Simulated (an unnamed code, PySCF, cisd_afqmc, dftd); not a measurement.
Reaction: C3H6O (propan-2-one, SMILES CC(C)=O) → C2H3O (SMILES C[C]=O, doublet) + CH3 (SMILES [CH3], doublet) (the C-C bond breaks)
Each species at its own B3LYP-D3(BJ)/def2-TZVP minimum (unnamed code).

Wanted: bond dissociation energy (enthalpy at 298 K, ideal-gas terms from PySCF's Hessians at B3LYP-D3(BJ)/def2-TZVP), in kcal/mol. Open shells are spin-unrestricted; no spin-orbit coupling. Cores are frozen in correlated methods. Rows without X2C or -DK are non-relativistic. AFQMC is phaseless with a CISD trial state; ± is one standard error, without the phaseless bias. Outlying blocks are dropped, and bars are widened where a walk drifts. Over all cases where full CI ran beside it in this data, AFQMC minus full CI had a median of +0.1 mEh and passed +0.4 mEh in a tenth of the cases. CBS(X,Y): correlation extrapolated as X^-3, Hartree-Fock from the larger set. A bracket is a step between two methods taken in the basis named. The functionals are non-relativistic, so their misses hold any scalar relativity. Double hybrids freeze cores in their MP2 part. '+ core + X2C': CCSD(T) terms for core correlation (cc-pwCVTZ) and scalar relativity (cc-pVTZ-DK).

```tsv
level	program	bond dissociation energy (kcal/mol)	difference against the last row
r2SCAN-D3(BJ)/def2-TZVPD	unnamed code + dftd3	78.0	-6.6
r2SCAN-D4/def2-TZVPD	unnamed code + dftd4	78.0	-6.6
B2GP-PLYP-D3(BJ)/def2-TZVPD	unnamed code + dftd3	81.8	-2.8
MP2/CBS(cc-pVTZ,cc-pVQZ)	unnamed code	88.4	3.8
AFQMC/CISD/cc-pVTZ	cisd_afqmc	82.0 ± 0.4	-2.6
CCSD(T)/CBS(cc-pVTZ,cc-pVQZ) + [AFQMC/CISD - CCSD(T)]/cc-pVTZ + core + X2C	unnamed code + cisd_afqmc	84.2 ± 0.4	-0.4
CCSD(T)/CBS(cc-pVTZ,cc-pVQZ) + [CCSDT(Q) - CCSD(T)]/cc-pVDZ + core + X2C	unnamed code	84.6	0.0
```
